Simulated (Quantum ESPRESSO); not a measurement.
## CsKICl (changed cell): field gradients at the nuclei

```
CsKClI
1.0
    4.96615     0.00000     0.00000
    0.00000     4.96615     0.00000
    0.00000     0.00000     7.58451
K Cs I Cl
1 1 1 1
Direct
  0.00000   0.00000   0.00000
  0.50000   0.50000   0.50000
  0.50000   0.50000   0.00000
  0.00000   0.00000   0.50000
```
The cell was made here from a computed Materials Project entry: strained by +1 % along the unique axis and by -0.5 % across it, atoms relaxed (PBE without dispersion, pw.x of a modified build of Quantum ESPRESSO, symmetry kept). The parent is CsKICl in P4/mmm; whether this form has been observed was not checked. Stability against distortions was not tested.

Computed: field gradients by a PBE PAW density (pw.x of Quantum ESPRESSO, JTH datasets) with the all-electron reconstruction of Petrilli and co-workers, 25 Ha, k-mesh 5×5×3 through Γ.

```json
[
 {"site": "K (atom 1)", "site symmetry": "4/mmm", "Vzz (a.u.)": "0.123", "η_Q": "0.00", "∣C_Q∣ (MHz)": "1.69 (³⁹K)"},
 {"site": "Cs (atom 2)", "site symmetry": "4/mmm", "Vzz (a.u.)": "0.311", "η_Q": "0.00", "∣C_Q∣ (MHz)": "0.25 (¹³³Cs)"},
 {"site": "I (atom 3)", "site symmetry": "4/mmm", "Vzz (a.u.)": "-0.517", "η_Q": "0.00", "∣C_Q∣ (MHz)": "84.5 (¹²⁷I)"},
 {"site": "Cl (atom 4)", "site symmetry": "4/mmm", "Vzz (a.u.)": "0.158", "η_Q": "0.00", "∣C_Q∣ (MHz)": "3.03 (³⁵Cl)"}
]
```

Quadrupole moments taken as inputs (sizes, barn, from the tables of PySCF and pymatgen): ³⁹K 0.0585, ¹³³Cs 0.00343, ¹²⁷I 0.696, ³⁵Cl 0.0817.

Convention: |Vzz| is the largest principal value, η_Q = (Vxx − Vyy)/Vzz, |C_Q| = |eQVzz/h|. Cores are frozen. Against all-electron runs on small test molecules, this scheme's |Vzz| missed by +10 % on K, −3 to −9 % on Cl. Cs, I had no test against all-electron runs. Spin–orbit coupling is left out, a limit on Cs, I. Static lattice: thermal averaging is not included.
